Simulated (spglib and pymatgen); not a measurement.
## Na3ScCl6: a form to analyse

Space group P2₁/c (No. 14); a = 6.649 Å, b = 7.131 Å, c = 11.835 Å, α = 90.00°, β = 123.57°, γ = 90.00°

```csv
atom,site,symmetry,x,y,z
Na,4e,1,0.2879,0.4181,0.2572
Na,2d,-1,0.5000,0.0000,0.5000
Sc,2a,-1,0.0000,0.0000,0.0000
Cl,4e,1,0.0977,0.0559,0.2345
Cl,4e,1,0.2411,0.7035,0.0755
Cl,4e,1,0.3689,0.1777,0.0627
```

Problem. Treat the ions as point charges Na +1, Sc +3, Cl -1: what are the Madelung potentials and the lattice sum per formula unit?

Solution. Ewald energy -77.72 eV per Na3ScCl6 (-7499 kJ/mol). Potentials: Na (4e) -9.08 V, Na (2d) -10.36 V, Sc (2a) -22.94 V, Cl (4e at 0.098, 0.056, 0.235) 9.65 V, Cl (4e at 0.241, 0.704, 0.076) 9.58 V, Cl (4e at 0.369, 0.178, 0.063) 9.82 V (zero of potential: the cell average). This is the point-charge term alone, without repulsion, polarisation or covalency.

Structure: Materials Project mp-1189516, relaxed with DFT. Worked out with spglib and pymatgen to 0.01 Å.
